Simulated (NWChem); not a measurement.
```json
[
 {"": "A", "SMILES": "[O]=[Ta]([OH])([OH])[NH2]", "formula": "TaNH4O3", "geometry optimised at": "PBE0/def2-SVP"},
 {"": "B", "SMILES": "FC1(F)C[C@H]1Cl", "formula": "C3H3ClF2", "geometry optimised at": "PBE-D3(BJ)/def2-SVP"},
 {"": "C", "SMILES": "[GaH2][AsH2]", "formula": "GaAsH4", "geometry optimised at": "PBE-D3(BJ)/def2-SVP"},
 {"": "D", "SMILES": "C([SiH2]C=O)#C", "formula": "C3H4OSi", "geometry optimised at": "PBE0/def2-SVP"}
]
```

### Question
Rank by dipole moment, lowest first, as NWChem gives it at LRC-wPBEh/def2-SVP; def2 core potentials past Kr. Flexible species stand in one conformer each, which need not be the lowest.

### Answer
C (0.61 D), A (1.63 D), B (2.09 D), D (2.59 D)
